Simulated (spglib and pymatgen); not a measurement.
# Pr3Zn11 in Immm

Space group Immm (No. 71); a = 4.5156 Å, b = 9.0089 Å, c = 13.3658 Å, α = 90.00°, β = 90.00°, γ = 90.00°

```
atom  site  symmetry       x       y       z
----  ----  --------  ------  ------  ------
Pr      2a       mmm  0.0000  0.0000  0.0000
Pr      4i       mm2  0.0000  0.0000  0.3008
Zn      2d       mmm  0.0000  0.5000  0.0000
Zn      4h       m2m  0.0000  0.1978  0.5000
Zn      8l       m..  0.0000  0.3597  0.3385
Zn      8l       m..  0.0000  0.2810  0.1372
```

Q: How many optical modes are there at Γ, of which symmetry, and which show in IR and Raman spectra?

A: Point group mmm, 14 atoms in the primitive cell, 42 modes. Γ = 6Ag + 3B1g + 3B2g + 6B3g + 2Au + 8B1u + 8B2u + 6B3u. Acoustic: B1u + B2u + B3u. IR active: 7B1u + 7B2u + 5B3u. Raman active: 6Ag + 3B1g + 3B2g + 6B3g. Silent: 2Au. (Labels as in phonopy's character tables, standard setting.)

Q: Which tensor components does the point group allow?

A: Point group: mmm
Centre of inversion: yes
Chiral (Sohncke) group: no
Spontaneous polarisation: forbidden
Dielectric tensor: 3 independent; non-zero ε11, ε22, ε33
Piezoelectric tensor: all zero
Elastic tensor: 9 independent; non-zero C11, C12, C13, C22, C23, C33, C44, C55, C66

(Cartesian frame: a along x, b in the xy plane; Voigt indices.)

Coordinates from mp-1104934 of the Materials Project (computed, not measured). Worked out with spglib and pymatgen to 0.01 Å.
